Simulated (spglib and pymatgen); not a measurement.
Space group P6/mmm (No. 191); a = b = 5.630 Å, c = 3.040 Å, α = β = 90.00°, γ = 120.00°

| atom | site | symmetry | x | y | z |
|---|---|---|---|---|---|
| La | 1a | 6/mmm | 0.0000 | 0.0000 | 0.0000 |
| B | 2c | -6m2 | 0.3333 | 0.6667 | 0.0000 |
| Ir | 3g | mmm | 0.5000 | 0.5000 | 0.5000 |

Q: How many optical modes are there at Γ, of which symmetry, and which show in IR and Raman spectra?

A: Point group 6/mmm, 6 atoms in the primitive cell, 18 modes. Γ = B1g + E2g + 3A2u + B1u + B2u + 4E1u + E2u. Acoustic: A2u + E1u. IR active: 2A2u + 3E1u. Raman active: E2g. Silent: B1g + B1u + B2u + E2u. (Labels as in phonopy's character tables, standard setting.)

Coordinates from mp-10112 of the Materials Project (computed, not measured). Analysis: spglib and pymatgen, 0.01 Å.
